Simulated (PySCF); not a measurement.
Gas-phase reaction: B(OH)3 + BH3 = 2 B + 3 H2O

Energies from PySCF (xtb for GFN2), thermal terms from the rigid-rotor harmonic-oscillator model, ideal gas at 1 bar. † marks an energy on the PBE0/def2-TZVP geometry and frequencies; other levels use their own. CCSD(T) freezes the core. Open shells (unrestricted): B (multiplicity 2); the rest are closed-shell singlets. GFN2 has no spin-polarisation term. Spin-orbit splitting is ignored; it lowers the true energy and changes the entropy of B. B3LYP is the form with VWN-RPA correlation. CCSD(T) isn't extrapolated to the basis-set limit.

```json
[
 {"level": "B3LYP/def2-TZVP†", "ΔH°(298 K), kJ": "1355"},
 {"level": "BLYP/def2-TZVP†", "ΔH°(298 K), kJ": "(withheld)"},
 {"level": "CCSD(T)/def2-SVP†", "ΔH°(298 K), kJ": "1357"},
 {"level": "CCSD(T)/def2-TZVPP†", "ΔH°(298 K), kJ": "1294"},
 {"level": "GFN2-xTB", "ΔH°(298 K), kJ": "1863"},
 {"level": "M06-2X/def2-TZVP†", "ΔH°(298 K), kJ": "1394"},
 {"level": "PBE/def2-SVP", "ΔH°(298 K), kJ": "(withheld)"},
 {"level": "PBE/def2-TZVP†", "ΔH°(298 K), kJ": "(withheld)"},
 {"level": "PBE0/def2-SVP†", "ΔH°(298 K), kJ": "1454"},
 {"level": "r2SCAN/def2-TZVP†", "ΔH°(298 K), kJ": "1390"},
 {"level": "ωB97M-V/def2-TZVP†", "ΔH°(298 K), kJ": "(withheld)"}
]
```

Problem. Some entries are withheld; supply them.

Solution. 
- BLYP/def2-TZVP†, ΔH°(298 K), kJ: 1331
- PBE/def2-SVP, ΔH°(298 K), kJ: 1462
- PBE/def2-TZVP†, ΔH°(298 K), kJ: 1374
- ωB97M-V/def2-TZVP†, ΔH°(298 K), kJ: 1372
